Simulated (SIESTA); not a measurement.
Checking a run of SIESTA on BN (P6_3mc, 4 atoms in the cell). The aim is a self-consistent single point with DFT, GGA PBE, numerical atomic orbitals DZP, PseudoDojo PBE standard norm-conserving potentials (rewritten from UPF to PSML).

Cell that was meant: a = 2.5001 Å, b = 2.5001 Å, c = 4.1377 Å, α = 90.00°, β = 90.00°, γ = 120.00°.

Part of the input:

```
XC.functional                GGA
XC.authors                   PBE
PAO.BasisSize                DZP
PAO.EnergyShift              0.1 Ry
MeshCutoff                   350 Ry
%block kgrid.MonkhorstPack
   10   0   0  0.5
```

The program printed (abridged):

```
reinit: Reading from file input.fdf

reinit: System Name: BN
reinit: System Label: siesta

   [... lines left out ...]
       -1.250026    2.165109    0.000000
        0.000000    0.000000    4.137663

outcell: Cell vector modules (Ang)   :    2.500052    2.500052    4.137663
outcell: Cell angles (23,13,12) (deg):     90.0000     90.0000    120.0000
outcell: Cell volume (Ang**3)        :     22.3967
new_DM -- step:     1
Initializing Density Matrix...

Attempting to read DM from file... Failed...
DM filled with atomic data:

InitMesh: MESH = 30 x 30 x 48 = 43200
InitMesh: Mesh cutoff (required, used) =   350.000   371.941 Ry

stepf: Fermi-Dirac step function
        iscf     Eharris(eV)        E_KS(eV)     FreeEng(eV)     dDmax    Ef(eV) dHmax(eV)
   scf:    1     -754.901982     -726.531180     -726.531180  1.593033  1.470852  3.709922
   scf:    2     -727.948569     -727.338845     -727.338845  0.030996  1.222337  1.583102
   scf:    3     -727.563510     -727.499094     -727.499094  0.021081  1.025091  0.106277
   scf:    4     -727.500959     -727.500071     -727.500071  0.005254  0.997509  0.018383
   scf:    5     -727.500160     -727.500119     -727.500119  0.001696  0.990145  0.006869
   scf:    6     -727.500128     -727.500124     -727.500124  0.000284  0.991806  0.001526
   scf:    7     -727.500124     -727.500124     -727.500124  0.000100  0.992303  0.000180
   scf:    8     -727.500124     -727.500124     -727.500124  0.000007  0.992235  0.000367
SCF Convergence by DM+H criterion
max |DM_out - DM_in|         :     0.0000067677
max |H_out - H_in|      (eV) :     0.0003665125
SCF cycle converged after 8 iterations

Using DM_out to compute the final energy and forces

siesta: E_KS(eV) =             -727.5001

siesta: E_KS - E_eggbox =      -727.5001

siesta: Atomic forces (eV/Ang):
     1   -0.000027    0.000015    0.078314
     2    0.000027   -0.000015    0.078314
     3   -0.000016    0.000008   -0.071366
     4    0.000016   -0.000008   -0.071366
   Tot    0.000000    0.000000    0.013897
   Max    0.078314
   Res    0.043256    sqrt( Sum f_i^2 / 3N )
   Max    0.078314    constrained

Stress tensor Voigt[x,y,z,yz,xz,xy] (kbar):      -73.27      -73.29      -36.63        0.00        0.00       -0.01
   [... lines left out ...]
siesta: FreeEng =      -727.500124
siesta: Cell volume =         22.396694 Ang**3
siesta:          61.06463194         55.53649987  kBar
   [... lines left out ...]
   4  4.251   0.836   0.226   0.797   0.792   0.797   0.258   0.251   0.258
              0.007   0.006   0.009   0.006   0.007

mulliken: Qtot =       16.000

Mulliken Atomic Populations:
Atom #   charge [q] valence [e]  Species
     1    -0.748957    3.748957  B
     2    -0.748957    3.748957  B
     3     0.748957    4.251043  N
     4     0.748957    4.251043  N
 Total    -0.000000
```

Q: Is anything amiss in this input, and did it matter?

A: The run is not sound. The fault is an energy shift that confines the orbitals too tightly. A large shift gives short orbitals and a poorer basis. To fix it, use a small shift. The run converged in 8 iterations without an error; against the sound input the free energy goes up by 282 meV/atom, the pressure goes from 27.61 to 6.11 GPa and the largest force goes from 0.057 to 0.078 eV/Å.

An input that runs soundly differs in these lines (not the only fix; some lines may just follow from the change or write a value another way):
```diff
-PAO.EnergyShift              0.1 Ry
+PAO.EnergyShift              0.01 Ry
```

With that input, the run converged in 8 iterations: free energy E − TS -728.6294 eV; pressure 27.61 GPa; largest force (vector length) 0.057 eV/Å (DFT, GGA PBE, numerical atomic orbitals DZP, PseudoDojo PBE standard norm-conserving potentials (rewritten from UPF to PSML)).

On the sound input: the starting cell comes from a database of computed structures (which also holds hypothetical and non-ambient phases and stackings), without a prior relaxation at this level. Its lattice was rescaled by a random factor within 2.5 % of one. Values carry the incompleteness of an atom-centred basis. With a pressure of about 28 GPa the cell is away from its equilibrium volume at this level. A gap is left out here, as mesh or smearing make it unsure.
